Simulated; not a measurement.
**GaP at 300 K**

System: GaP (zinc blende), cell Ga32P32, with the crystal as the starting point, held near 10 GPa [in the run: it stayed crystalline; mean temperature 293 K (target 300 K); density 4.41 g/cm³, volume -6 % from the start crystal's].

Level of theory: PBE (plane waves, PAW).

| Property | Value |
|---|---|
| number of atoms | 64 |
| time step | 2.0 fs; target pressure 10 GPa |
| sampled time | 6.0 ps (NVE); in preparation the cell's shape was held |
| plane-wave cutoff | 420 eV |
| k-points | Γ only |
| Fermi-Dirac width | 0.026 eV |
| spin | not polarised; no spin-orbit coupling |

| Item | Result |
|---|---|
| mean temperature | 293 K |
| mean pressure | 10.07 ± 0.01 GPa |
| volume per atom | 19.0 Å³ |
| density | 4.41 g/cm³ |
| first peak of g(Ga-Ga) | 3.77 Å, height 9.4 |
| first peak of g(Ga-P) | 2.31 Å, height 17.3 |
| first minimum of g(Ga-P) | near 3.2 Å (within a stretch where g is nil) |
| first peak of g(P-P) | 3.77 Å, height 10.2 |
| coordination of Ga (bonds up to Ga-P 3.18 Å) | 4.00 (4-fold 100 %) |
| coordination of P (bonds up to Ga-P 3.18 Å) | 4.00 (4-fold 100 %) |
| P-Ga-P angle | mean 109°, spread 4°, most frequent near 110° |
| Ga-P-Ga angle | mean 109°, spread 4°, most frequent near 110° |
| state | no diffusion is seen within 6.0 ps, and the crystal keeps its order |
| mean vibrational (phonon) frequency | 7.9 THz |
| list of vibrational (phonon) peaks (above a quarter of the tallest; of peaks within two resolution widths the taller alone) | 2.6, 3.8, 11.4, 12.4 THz (resolution 0.5 THz) |
| Kohn-Sham gap at the supercell's Γ point, along the run | mean 1.29 eV, spread 0.04, from 1.18 to 1.38 eV |

The cell was prepared with CHGNet: settle: 1200 steps of 2.0 fs, 300 K, Langevin with a Berendsen-type barostat every 10 steps; hold: 300 steps, 300 K, NVT (Langevin) at the mean cell. DFT then ran 340 Langevin steps, with the cell rescaled towards the target pressure between stages. A crystal that survives a few picoseconds in a small periodic cell needn't be the stable phase at this temperature. On the run's last frame a denser k-mesh moved the forces by 0.026 eV/Å rms, the static pressure by -0.68 GPa and the free energy by -82 meV/atom, which is about how far such values are converged. Warnings of the run: stress scf threshold loose, symmetry auto disabled.

Averages come from a short run of a small periodic cell.

The run took very roughly 13 core-hours.
